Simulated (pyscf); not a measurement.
H₃C–NH–CH₃ + H• -> H₃C–N•–CH₃ + H₂ (hydrogen abstraction; doublet surface; H–N broken, H–H formed). Structures and frequencies: ωB97X-D3(BJ)/def2-SVP in PySCF. Energies in kcal/mol from the separated reactants.

```csv
level,barrier,reaction energy
PBE/def2-TZVP,0.5,-8.4
r²SCAN/def2-TZVP,-0.8,-12.6
B3LYP-D3(BJ)/def2-TZVP,0.9,-12.1
M06-2X/def2-TZVP,8.9,-7.1
ωB97M-D3(BJ)/def2-TZVP,7.1,-8.0
HF/def2-TZVP,20.0,-11.3
```

At r²SCAN this geometry lies under the reactants; that is no barrier but a single point on another level's saddle; such a level's own saddle, if it has one, lies nearer that side and is low. H₃C–NH–CH₃ lies 7.8 kcal/mol over its isomer H₃C–CH₂–NH₂ (electronic energy, ωB97M-D3(BJ)/def2-TZVP). H₃C–N•–CH₃ lies 10.2 kcal/mol over its isomer H₃C–CH•–NH₂ (electronic energy, ωB97M-D3(BJ)/def2-TZVP). One saddle was located; it need not be the lowest between these sides. The angle at the transferred H is 158°.
